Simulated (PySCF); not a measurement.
Gas-phase reaction: 2 GeHF₃ + Ge₂H₆ ⇌ 3 GeH₂F₂ + GeH₂

Computed with PySCF and rigid-rotor harmonic-oscillator thermochemistry at 1 bar. † marks an energy on the PBE0/def2-TZVP geometry and frequencies; other levels use their own. CCSD(T) freezes the core. All species are closed-shell singlets. Ge: all electrons, no relativistic terms. GeHF₃, GeH₂F₂, GeH₂: computed as isolated molecules; such fragments, hydroxides, amides, oligomers or adducts are transient or little studied in the gas. CCSD(T) isn't extrapolated to the basis-set limit.

```tsv
level	ΔH°(298 K), kJ
CCSD(T)/def2-TZVPP†	217
M06-2X/def2-TZVP†	192
PBE/def2-SVP	?
PBE/def2-TZVP†	201
PBE0/def2-QZVP†	?
ωB97X-V/def2-TZVP†	?
```

What belongs in the gaps?


- PBE/def2-SVP, ΔH°(298 K), kJ: 206
- PBE0/def2-QZVP†, ΔH°(298 K), kJ: 211
- ωB97X-V/def2-TZVP†, ΔH°(298 K), kJ: 209
